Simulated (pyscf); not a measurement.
Thermochemistry of product channels of HO–AlH₂ (SMILES [OH][AlH2]) + H₂C=CH₂ (SMILES C=C) on the singlet surface, in kcal/mol, from CCSD(T)/def2-TZVPP + ΔMP2(QZVPP) energies (ideal gas, 1 atm, RRHO with modes under 100 cm⁻¹ raised to 100, one conformer, R ln 2 for chiral ones without a mode under 150 cm⁻¹). Single points on ωB97X-D3(BJ)/def2-SVP structures (PySCF, gas phase). Correlated levels are frozen-core, on RHF or UHF. ΔMP2 is the change of the MP2 total energy from the triple- to the quadruple-zeta basis.

| products | ΔE | ΔH(298 K) | ΔG(600 K) | ΔG(1200 K) |
|---|---|---|---|---|
| H₃C–CH₂–AlH–OH (SMILES C[CH2][AlH][OH]) | -31.7 | -27.8 | -7.4 | +11.9 |
| HO–Al (SMILES [OH][Al]) [singlet] + H₃C–CH₃ (SMILES CC) | -21.6 | -15.7 | -13.0 | -9.4 |

The channel to H₃C–CH₂–AlH–OH turns unfavourable between 298 and 1200 K (ΔG from -17.6 kcal/mol to +11.9 kcal/mol).

These are energies of the channels, which say nothing of barriers. H₃C–CH₂–AlH–OH lies 15.0 kcal/mol over its isomer H₃C–Al(CH₃)–OH (electronic energy, ωB97M-D3(BJ)). The CCSD(T) − MP2 part came from the unnamed code, without density fitting, on the same reference.
